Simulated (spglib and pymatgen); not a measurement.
Space group Amm2 (No. 38); a = 4.340 Å, b = 3.631 Å, c = 9.975 Å, α = β = γ = 90.00°

```tsv
atom	site	symmetry	x	y	z
Er	2b	mm2	0.5000	0.5000	0.6388
Er	2a	mm2	0.0000	0.0000	0.8611
Cu	2b	mm2	0.5000	0.5000	0.9276
Ni	2a	mm2	0.0000	0.0000	0.5725
```

All Ni atoms are moved by 0.15 Å along [110], the rest is kept.

Problem. Which space group has the crystal after this change?

Solution. Triclinic, point group 1 (order 1, from 4), Pearson symbol aP4. Sites in one of the equivalent settings:

Space group P1 (No. 1); a = 3.6312 Å, b = 4.3397 Å, c = 5.3078 Å, α = 90.00°, β = 110.00°, γ = 90.00°

```csv
atom,site,symmetry,x,y,z
Er,1a,1,0.1388,0.5000,0.2777
Er,1a,1,0.8611,0.0000,0.7223
Cu,1a,1,0.4276,0.5000,0.8551
Ni,1a,1,0.5460,0.0265,0.1449
```

The structure is the DFT-relaxed one (GGA, GGA+U or r2SCAN) of Materials Project entry mp-1225072. Worked out with spglib and pymatgen to 0.01 Å.
